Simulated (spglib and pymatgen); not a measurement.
Hf6NiBi2 structure problem

```
CELL_PARAMETERS angstrom
      7.76891     0.00000     0.00000
     -3.88445     6.72807     0.00000
      0.00000     0.00000     3.66124
ATOMIC_POSITIONS crystal
  Hf 0.23416 0.00000 0.50000
  Hf 0.76584 0.76584 0.50000
  Hf 0.00000 0.23416 0.50000
  Hf 0.61081 0.00000 0.00000
  Hf 0.38919 0.38919 0.00000
  Hf 0.00000 0.61081 0.00000
  Ni 0.00000 0.00000 0.00000
  Bi 0.33333 0.66667 0.50000
  Bi 0.66667 0.33333 0.50000
```

Problem. Give it as an XYZ file.

Solution. 
```xyz
9
Lattice="7.7689 0.0000 0.0000 -3.8845 6.7281 0.0000 0.0000 0.0000 3.6612" Properties=species:S:1:pos:R:3 pbc="T T T"
Hf     1.8192     0.0000     1.8306
Hf     2.9749     5.1526     1.8306
Hf    -0.9096     1.5754     1.8306
Hf     4.7453     0.0000     0.0000
Hf     1.5118     2.6185     0.0000
Hf    -2.3727     4.1096     0.0000
Ni     0.0000     0.0000     0.0000
Bi     0.0000     4.4854     1.8306
Bi     3.8845     2.2427     1.8306
```

Coordinates from mp-1205957 of the Materials Project (computed, not measured). By spglib and pymatgen, symprec 0.01 Å.
